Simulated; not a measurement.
**Cost against accuracy: kpoints.mp_grid.grid for BBr3 (Pm-3m, 4 atoms in the cell)**

```
CELL_PARAMETERS angstrom
      4.07647     0.00000     0.00000
      0.00000     4.07647     0.00000
      0.00000     0.00000     4.07647
ATOMIC_POSITIONS crystal
  B  0.00000 0.00000 0.00000
  Br 0.50000 0.00000 0.00000
  Br 0.00000 0.00000 0.50000
  Br 0.00000 0.50000 0.00000
```

Computed with PBE (plane waves, PAW).

Base settings: kpoints.mp_grid.grid = 8 8 8; hamiltonian.xc = pbe; hamiltonian.pseudopotentials = {kind: paw} (the program's default PAW files); scf.occupations.method = gaussian; scf.occupations.width = 0.0073 Ry.

Misses are taken against the tightest run, 20 20 20, which need not be fully converged itself. The energy is the free energy per atom.

The count of work is k-points × plane waves × bands × iterations; it is no time, and leaves out set-up, grids and terms that scale otherwise. 

The starting cell was generated: these elements placed on a structure prototype, without a prior relaxation; it need not be a known phase or ordering of this composition. Its lattice was rescaled by a random factor within 2.5 % of one. In the base run, with a pressure of about 46 GPa the cell is away from its equilibrium volume at this level. The program's pressure includes its estimate of the finite-basis (Pulay) stress. The run gives no clean gap (levels at the Fermi energy touch, overlap or are partly filled at this smearing), which alone does not show that the compound is a metal.

```
kpoints.mp_grid.grid  energy less reference (meV/atom)  pressure less reference (GPa)  count of work / reference
--------------------  --------------------------------  -----------------------------  -------------------------
1 1 1                                          1132.22                          19.53                     0.0058
2 2 2                                           387.18                           9.61                      0.026
3 3 3                                           170.86                           2.09                      0.016
4 4 4                                            14.26                           0.28                      0.047
5 5 5                                            18.56                           1.15                      0.035
6 6 6                                            31.67                           0.10                      0.070
7 7 7                                            -4.31                          -0.04                      0.070
8 8 8                                             6.38                           0.19                       0.12
9 9 9                                             9.44                          -0.05                       0.12
11 11 11                                          2.20                          -0.01                       0.20
13 13 13                                         -1.76                           0.20                       0.29
16 16 16                                         -0.61                           0.21                       0.58
20 20 20                                          0.00                           0.00                        1.0
```

Coarsest setting among those run that, with all tighter ones, holds the energy within 5 meV/atom of the reference: 11 11 11, off by 2.2 meV/atom; it needs 0.20 of the reference's count of work. The coarser 7 7 7 also lies inside, but a setting between leaves the range again, so that is luck.

Coarsest setting among those run that, with all tighter ones, holds the energy within 2 meV/atom of the reference: 13 13 13, off by 1.8 meV/atom; it needs 0.29 of the reference's count of work.

Smallest miss in the energy for at most 0.1 times the reference's count of work: 7 7 7, with a miss of 4.3 meV/atom at a count of 0.070.

The step from 2 2 2 to 6 6 6: it takes the miss in the energy from 390 to 32 meV/atom, for 2.7 times the count of work.

Keys are those of the program.
